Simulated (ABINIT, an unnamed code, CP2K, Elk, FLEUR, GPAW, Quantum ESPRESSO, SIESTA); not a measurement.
## Code comparison for TlCl (Fm-3m, 2 atoms in the cell)

Self-consistent single point, at a second geometry (lattice scaled by 0.98). First geometry:

```yaml
crystal:
  lattice:
    - [0.00000, 3.21955, 3.21955]
    - [3.21955, 0.00000, 3.21955]
    - [3.21955, 3.21955, 0.00000]
  atoms:
    - { symbol: Tl, position: [0.00000, 0.00000, 0.00000] }
    - { symbol: Cl, position: [0.50000, 0.50000, 0.50000] }
```

Shared settings, as the unnamed code writes them: kpoints.mp_grid.grid = 5 5 5; scf.occupations.method = fermi_dirac; scf.occupations.width = 0.0007 Ry. Potentials and cutoffs stand in the table.

```tsv
code	model	ΔF from the first geometry (meV/atom)	pressure (GPa)	gap on the mesh (eV)	cutoff
ABINIT	LDA (PW92), PAW (JTH v2.0 LDA PAW)	-24.5	-1.68	2.624	26 Ha
Elk	LDA (PW92), all-electron FP-LAPW, Elk's shipped species files, APW+lo basis with extra local orbitals	-22.5	–	2.623	rgkmax 7.5
SIESTA	LDA PW92, numerical atomic orbitals DZP, PseudoDojo LDA standard norm-conserving potentials (rewritten from UPF to PSML)	-37.3	-2.30	2.720	grid 400 Ry
Quantum ESPRESSO	LDA (PZ), GBRV 1.5 ultrasoft (LDA) pseudopotentials	-25.0	-2.21	2.622	40 Ry
CP2K	LDA (Pade form), GPW, DZVP-MOLOPT-SR-GTH basis, GTH-PADE potentials (GTH_POTENTIALS)	-20.9	-1.05	2.606	grid 500 Ry
unnamed code	LDA (PW92), default PAW files made with PBE	-24.9	-1.45	2.620	30.9 Ry
GPAW	LDA (Perdew-Wang 92), GPAW PAW datasets LDA (gpaw-data 1.0.1)	-25.7	-1.65	2.586	550 eV
FLEUR	LDA (Vosko-Wilk-Nusair), all-electron FLAPW (FLEUR), scalar-relativistic valence	-23.4	–	2.685	Kmax 3.8 1/bohr
```

For Quantum ESPRESSO (by 0.7 GPa) the energy change implies a higher mean pressure, against the two pressures, than for the other programs: a sign of finite-basis (Pulay) stress.

A dash marks a value that a program does not give, or that is left out as unsure.

Gaps are read on the mesh.

On the unnamed code's run: spin-orbit coupling is off.

The spread over the programs that give each value: ΔF from the first geometry within 16.4 meV/atom; pressure within 1.25 GPa; gap on the mesh within 0.134 eV.

SIESTA and CP2K use small atom-centred bases, whose incompleteness enters pressures, forces and empty levels differently from a plane-wave cutoff. Elk and FLEUR treat all electrons, but the usual bases taken here (sphere radii, linearisation, local orbitals, empty states) were not tested for convergence, so the values are no reference for the others. The unnamed code's pressure is given at a fixed set of plane waves, as the other plane-wave codes print theirs. The same LDA comes in different parametrisations, which differ slightly.

The starting cell comes from a database of computed structures (which also holds hypothetical and non-ambient phases and stackings), without a prior relaxation at this level. For this run, on top of that: lattice scaled by 0.98.

Keys are those of the unnamed code.
